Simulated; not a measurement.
Cartesian coordinates (Å):
```xyz
8

N      2.2511    -0.4475     1.0247
C      1.3471    -0.0296     0.4509
C      0.1714     0.4556    -0.2555
C     -1.0470    -0.4495    -0.0572
O     -1.8828    -0.5905    -0.9020
H      0.3686     0.5605    -1.3230
H     -0.0931     1.4461     0.1324
H     -1.1153    -0.9451     0.9296
```
Charge 0, spin multiplicity 1.

Calculation: the program with frozen-core CCSD(T)/cc-pVTZ // B3LYP-D3(BJ)/def2-TZVP.

```yaml
HF energy: -244.72856 Ha
MP2 correlation energy: -0.88627 Ha
```

Estimate the CCSD correlation energy, the (T) correction, the total energy and the T1 diagnostic.


- CCSD correlation energy = -0.89982 Ha
- (T) correction = -0.04309 Ha
- CCSD(T) total energy = -245.67147 Ha
- T1 diagnostic = 0.015
